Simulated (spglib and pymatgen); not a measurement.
A powder of K₂LiCrF₆ is cubic.

Simulated powder pattern, Cu Kα, λ = 1.54184 Å (kinematic, ideal powder, no thermal factors, no anomalous dispersion; the 18 strongest lines at most, above 1 %, up to 2θ = 90°):

| 2θ (°) | I/Imax (%) |
|---|---|
| 18.94 | 68 |
| 21.90 | 3.7 |
| 31.17 | 93 |
| 36.72 | 25 |
| 38.42 | 64 |
| 44.66 | 100 |
| 48.92 | 6.7 |
| 50.27 | 1.1 |
| 55.46 | 32 |
| 59.15 | 10 |
| 65.00 | 52 |
| 68.38 | 8.7 |
| 73.84 | 13 |
| 77.05 | 2.2 |
| 78.11 | 13 |
| 82.30 | 15 |
| 85.42 | 4.7 |

Index the lines and give the lattice centring and cell parameters.

With 1/d² = (h² + k² + l²)/a², the values of sin²θ stand in the ratios 3 : 4 : 8 : 11 : 12 : 16 : 19 : 20 : 24 : 27 : 32 : 35 : 40 : 43 : 44 : 48 : 51. Centring F, a = b = c = 8.116 Å, α = β = γ = 90.00°. Lines: 18.94° (111), 21.90° (200), 31.17° (220), 36.72° (311), 38.42° (222), 44.66° (400), 48.92° (331), 50.27° (420), 55.46° (422), 59.15° (511)+(333), 65.00° (440), 68.38° (531), 73.84° (620), 77.05° (533), 78.11° (622), 82.30° (444), 85.42° (551)+(711). The structure behind the pattern has space group Fm-3m (No. 225); the lines alone need not fix it.

Structure: Materials Project mp-1111927, relaxed with DFT. Analysis: spglib and pymatgen, 0.01 Å.
